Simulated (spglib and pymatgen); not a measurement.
Space group P4/mnc (No. 128); a = 6.6902 Å, b = 6.6902 Å, c = 9.8089 Å, α = 90.00°, β = 90.00°, γ = 90.00°

```csv
atom,site,symmetry,x,y,z
Cs,4d,2.22,0.0000,0.5000,0.2500
Cs,2b,4/m..,0.0000,0.0000,0.5000
Sc,2a,4/m..,0.0000,0.0000,0.0000
F,8h,m..,0.1384,0.2695,0.0000
F,4e,4..,0.0000,0.0000,0.2078
```

Question: List the spots of the zero-order Laue zone for the beam along [011].

Answer: one of each Friedel pair, out to 0.70 1/Å (kinematic intensities, thin crystal, no double diffraction; above 0.5 % of the strongest):

```
hkl     g (1/Å)  d (Å)  I (%)
------  -------  -----  -----
200       0.299  3.345    100
2 1 -1    0.349  2.862    2.3
2 -1 1    0.349  2.862    2.3
0 2 -2    0.362  2.764    9.9
1 2 -2    0.392  2.554    1.2
1 -2 2    0.392  2.554    1.2
2 2 -2    0.469  2.131    2.1
2 -2 2    0.469  2.131    2.1
3 1 -1    0.484  2.068    1.1
3 -1 1    0.484  2.068    1.1
0 3 -3    0.543  1.842    3.3
1 3 -3    0.563  1.776    0.9
1 -3 3    0.563  1.776    0.9
400       0.598  1.673     38
4 2 -2    0.699  1.431    0.5
4 -2 2    0.699  1.431    0.5
```

Structure: Materials Project mp-1214751, relaxed with DFT. Worked out with spglib and pymatgen to 0.01 Å.
